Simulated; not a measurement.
Related cells compared by their work function (top / bottom face where they differ).

Cell A: a slab of TiN (rock salt, Fm-3m) cut along (100), 32 atoms, square cell of 6.01 Å (36.1 Å²), symmetry P4/nmm, 6.4 Å thick under 16 Å of vacuum, in-plane vectors held at the crystal's; planes from bottom to top: Ti4N4 × 4; all atoms within 0.5 Å of the crystal's sites, so no reconstruction; partly filled levels (a metallic host or states in the gap) with PBE; spin state with PBE: run without spin, k-point mesh 4×4×1.
```xyz
32
Lattice="6.0062 0.0000 0.0000 0.0000 6.0062 0.0000 0.0000 0.0000 22.3705" Properties=species:S:1:pos:R:3 pbc="T T T"
Ti     0.0000     0.0000     8.1378
N      1.5016     1.5016     7.9646
Ti     1.5016     1.5016    10.1840
N      0.0000     0.0000    10.0905
Ti     0.0000     0.0000    12.1865
N      1.5016     1.5016    12.2800
Ti     1.5016     1.5016    14.2327
N      0.0000     0.0000    14.4060
Ti     0.0000     3.0031     8.1378
N      1.5016     4.5047     7.9646
Ti     1.5016     4.5047    10.1840
N      0.0000     3.0031    10.0905
Ti     0.0000     3.0031    12.1865
N      1.5016     4.5047    12.2800
Ti     1.5016     4.5047    14.2327
N      0.0000     3.0031    14.4060
Ti     3.0031     0.0000     8.1378
N      4.5047     1.5016     7.9646
Ti     4.5047     1.5016    10.1840
N      3.0031     0.0000    10.0905
Ti     3.0031     0.0000    12.1865
N      4.5047     1.5016    12.2800
Ti     4.5047     1.5016    14.2327
N      3.0031     0.0000    14.4060
Ti     3.0031     3.0031     8.1378
N      4.5047     4.5047     7.9646
Ti     4.5047     4.5047    10.1840
N      3.0031     3.0031    10.0905
Ti     3.0031     3.0031    12.1865
N      4.5047     4.5047    12.2800
Ti     4.5047     4.5047    14.2327
N      3.0031     3.0031    14.4060
```

Cell B: a slab of TiN (rock salt, Fm-3m) cut along (100), 36 atoms, square cell of 6.01 Å (36.1 Å²), symmetry P1, 9.1 Å thick under 16 Å of vacuum, in-plane vectors held at the crystal's; planes from bottom to top: Ti4N4 × 4 | H | N | H2; added, foreign or displaced atoms, above the top plane: NH2 bound through N to 1 Ti at 2.01 Å; H bound to 1 N at 1.05 Å; partly filled levels (a metallic host or states in the gap) with PBE; spin state with PBE: run without spin, k-point mesh 4×4×1.
```yaml
crystal:
  lattice:
    - [6.00621, 0.00000, 0.00000]
    - [0.00000, 6.00621, 0.00000]
    - [0.00000, 0.00000, 24.89398]
  atoms:
    - { symbol: Ti, position: [0.00066, 0.99943, 0.32627] }
    - { symbol: N, position: [0.25104, 0.24991, 0.31938] }
    - { symbol: Ti, position: [0.24900, 0.24832, 0.40881] }
    - { symbol: N, position: [0.00020, 0.99987, 0.40549] }
    - { symbol: Ti, position: [0.00318, 0.99688, 0.48733] }
    - { symbol: N, position: [0.24941, 0.24972, 0.49203] }
    - { symbol: Ti, position: [0.25611, 0.25802, 0.57007] }
    - { symbol: N, position: [0.99010, 0.01005, 0.58235] }
    - { symbol: Ti, position: [0.00065, 0.49982, 0.32587] }
    - { symbol: N, position: [0.25100, 0.74908, 0.31783] }
    - { symbol: Ti, position: [0.24930, 0.75077, 0.40642] }
    - { symbol: N, position: [0.00056, 0.49999, 0.40465] }
    - { symbol: Ti, position: [0.00540, 0.50536, 0.48937] }
    - { symbol: N, position: [0.24928, 0.75077, 0.49337] }
    - { symbol: Ti, position: [0.26436, 0.73560, 0.58157] }
    - { symbol: N, position: [0.99873, 0.49996, 0.57691] }
    - { symbol: Ti, position: [0.50027, 0.99941, 0.32587] }
    - { symbol: N, position: [0.75039, 0.24967, 0.31873] }
    - { symbol: Ti, position: [0.75119, 0.24888, 0.40695] }
    - { symbol: N, position: [0.50008, 0.99951, 0.40465] }
    - { symbol: Ti, position: [0.49469, 0.99465, 0.48936] }
    - { symbol: N, position: [0.75027, 0.24978, 0.49209] }
    - { symbol: Ti, position: [0.74215, 0.25793, 0.56973] }
    - { symbol: N, position: [0.50003, 0.00131, 0.57693] }
    - { symbol: Ti, position: [0.49999, 0.50006, 0.32570] }
    - { symbol: N, position: [0.75016, 0.74903, 0.31938] }
    - { symbol: Ti, position: [0.75176, 0.75105, 0.40881] }
    - { symbol: N, position: [0.50008, 0.49998, 0.40409] }
    - { symbol: Ti, position: [0.49705, 0.50300, 0.48857] }
    - { symbol: N, position: [0.75033, 0.75063, 0.49203] }
    - { symbol: Ti, position: [0.74195, 0.74402, 0.57007] }
    - { symbol: N, position: [0.50293, 0.49712, 0.57732] }
    - { symbol: N, position: [0.23207, 0.76757, 0.66168] }
    - { symbol: H, position: [0.34047, 0.85375, 0.68535] }
    - { symbol: H, position: [0.14587, 0.65853, 0.68517] }
    - { symbol: H, position: [0.02929, 0.97061, 0.62244] }
```

All numbers come from an electronic-structure code, plane waves with PAW, the program's default PAW set, cutoff 420 eV. The structures are at rest with PBE, within the held lattices. Neutral cells; Fermi-Dirac smearing of at most 0.05 eV in the solids, energies taken to zero width. Larger cells are relaxed from a start prepared with the learned potential CHGNet, on a coarser mesh till forces fall under 0.03 eV/Å, which some starts already meet. Cells are local rest points, mostly with their start's symmetry. Values are for these cell sizes. A dispersion term ran beside these levels; it doesn't touch the electrons. Vacuum level less Fermi level; the slabs are metallic.

Problem. Predict the work function (top / bottom face where they differ) (eV) of each cell with PBE.

Solution. 
```tsv
system	PBE
A	2.83
B	2.90 / 2.86
```

With PBE the top face's value of B exceeds that of A by 0.07 eV.
